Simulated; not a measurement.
Formation energies oxides

Each is the energy of the compound less that of its elements in their usual solids (graphite, black P, α-B, solid Br, I and Hg) or diatomic gases, per atom. Values in eV/atom.

Computed with an electronic-structure code (plane waves, PAW), the program's default PAW set, cutoff 420 eV, 500 eV for r2SCAN. The structures are at rest with PBE; other levels are single points on them. Neutral cells; Fermi-Dirac smearing of at most 0.10 eV in the solids, energies taken to zero width. The lattices are those relaxed with PBE, so at other levels the solids can be strained, which adds to the spread. A dispersion term (D3(BJ), or D4 for r2SCAN) was computed beside these levels and is taken off wherever the name lacks it. The PAW files were made for PBE and serve at the other functionals too. Space groups of crystals are read within 0.01 Å. Nuclei at rest; no vibrational terms. The structures are the rest points that the relaxations reached, not proven lowest. Spin-orbit coupling is left out. The d electrons get no Hubbard U. Runs with 4f elements can settle in higher electronic states, so these values are less sure. No search over spin orders was made beyond those shown. SrFeO3 (cubic perovskite); parallel moments: The state moves with the level: SrFeO3 (cubic perovskite) has a net moment of 3.9 μB with r2SCAN and 3.5 μB with PBE; Fe (bcc) has a net moment of 2.6 μB with r2SCAN and 2.2 μB with PBE. BaFeO3 (cubic perovskite); parallel moments †: The state moves with the level: Fe (bcc) has a net moment of 2.6 μB with r2SCAN and 2.2 μB with PBE. For some rows: where moments are parallel, another order may lie lower. † marks rows with a model cell or a structure that isn't matched here to a measured phase.

```json
[
 {"system": "SrFeO3 (cubic perovskite); parallel moments", "r2SCAN": "-2.28", "PBEsol": "___", "LDA": "-2.36"},
 {"system": "YSiNO2 (P4/mmm) †", "r2SCAN": "-2.53", "PBEsol": "___", "LDA": "-2.71"},
 {"system": "SrNbO3 (cubic perovskite); no spin †", "r2SCAN": "-3.09", "PBEsol": "-2.92", "LDA": "-3.21"},
 {"system": "BaTiO3 (R3m); no spin", "r2SCAN": "-3.41", "PBEsol": "-3.22", "LDA": "-3.50"},
 {"system": "Hf2O3 (P-4m2) †", "r2SCAN": "-3.15", "PBEsol": "-2.95", "LDA": "-3.22"},
 {"system": "BaFeO3 (cubic perovskite); parallel moments †", "r2SCAN": "-2.20", "PBEsol": "-2.02", "LDA": "-2.27"},
 {"system": "TiBiNO2 (P4mm); no spin †", "r2SCAN": "-1.68", "PBEsol": "-1.59", "LDA": "-1.81"},
 {"system": "EuTaNO2 (P4/mmm); parallel moments †", "r2SCAN": "-2.61", "PBEsol": "-2.44", "LDA": "-2.69"}
]
```

Question: Some entries are withheld; supply them.

Answer: 
- SrFeO3 (cubic perovskite); parallel moments, PBEsol: -2.10
- YSiNO2 (P4/mmm) †, PBEsol: -2.43

The program is a first-principles code.
